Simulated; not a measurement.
Potential energy curve for OH, doublet.

- NEVPT2 = SC NEVPT2 on CASSCF(7,5)/aug-cc-pVDZ, frozen core
- UKS-B3LYP = unrestricted B3LYP/aug-cc-pVDZ run with an electronic-structure code
- UKS-PBE = unnamed code with unrestricted PBE/aug-cc-pVDZ
- UKS-BLYP = unrestricted BLYP/aug-cc-pVDZ
- NEVPT4(SD) = FIC NEVPT4(SD) on CASSCF(7,5)/aug-cc-pVDZ, frozen core
- MRCISD+Q = FIC MRCISD+Q on CASSCF(7,5)/aug-cc-pVDZ, frozen core run with an electronic-structure code
- UCCSD(T) = CCSD(T) on UHF/aug-cc-pVDZ, frozen core run with an electronic-structure code
- UCCSDT(Q) = CCSDT(Q) on UHF/aug-cc-pVDZ, frozen core
- FCI = full CI/aug-cc-pVDZ, frozen core

Cost and accuracy over the 23 points of the scan, with FCI as yardstick. Costs are rough ratios of core time on shared cores, each with its mean field (Kohn-Sham runs search longer for lower solutions than correlated ones do); the miss is the largest error against full CI of the curve after the mean shift, in kcal/mol.

Which is the cheapest of these levels that stays within 1.7 kcal/mol of FCI?

NEVPT2.

Which of them comes closest to FCI within 8 times the cost of the cheapest?

NEVPT4(SD), 0.6 kcal/mol off at most.

```csv
level,relative cost,largest error
NEVPT2,1,1.3
UKS-B3LYP,1,4.4
UKS-PBE,2,6.5
UKS-BLYP,2,6.9
NEVPT4(SD),2,0.6
MRCISD+Q,2,0.7
UCCSD(T),2,2.1
UCCSDT(Q),20,0.1
```

Costs within a factor of two of each other count as equal.

The unrestricted determinant behind UKS-B3LYP is spin-contaminated at 1.59 to 3.91 Å (<S²> up to 1.8, against 0.75 for a pure doublet). The unrestricted determinant behind UKS-PBE, UKS-BLYP is spin-contaminated at 1.73 to 3.91 Å (<S²> up to 1.7, against 0.75 for a pure doublet). The unrestricted determinant behind UCCSD(T), UCCSDT(Q) is spin-contaminated at 1.30 to 3.91 Å (<S²> up to 1.8, against 0.75 for a pure doublet).
